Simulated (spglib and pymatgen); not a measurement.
## Tm$_{3}$Sb$_{4}$Au$_{3}$: a form to analyse

```
CELL_PARAMETERS angstrom
     -4.90481     4.90481     4.90481
      4.90481    -4.90481     4.90481
      4.90481     4.90481    -4.90481
ATOMIC_POSITIONS crystal
  Tm 0.87500 0.25000 0.12500
  Tm 0.75000 0.37500 0.62500
  Tm 0.62500 0.75000 0.37500
  Tm 0.25000 0.12500 0.87500
  Tm 0.12500 0.87500 0.25000
  Tm 0.37500 0.62500 0.75000
  Sb 0.67728 0.50000 0.00000
  Sb 0.50000 0.00000 0.17728
  Sb 0.00000 0.67728 0.50000
  Sb 0.32272 0.32272 0.32272
  Sb 0.82272 0.82272 0.82272
  Sb 0.00000 0.17728 0.50000
  Sb 0.50000 0.00000 0.67728
  Sb 0.17728 0.50000 0.00000
  Au 0.37500 0.25000 0.62500
  Au 0.75000 0.87500 0.12500
  Au 0.12500 0.75000 0.87500
  Au 0.25000 0.62500 0.37500
  Au 0.62500 0.37500 0.25000
  Au 0.87500 0.12500 0.75000
```

Task: Compute the reciprocal basis b1, b2, b3 (a_i·b_j = 2π δ_ij).

Result: rows in 1/Å:
```
0.0000  0.6405  0.6405
0.6405  0.0000  0.6405
0.6405  0.6405  0.0000
```

Zone volume 0.5255 Å⁻³.

Task: Reduce the Γ-centred 8×8×8 Monkhorst–Pack mesh by symmetry and time reversal: how many points are left?

Result: 29 of 512.

The structure is the DFT-relaxed one (GGA, GGA+U or r2SCAN) of Materials Project entry mp-1188981. Worked out with spglib and pymatgen to 0.01 Å.
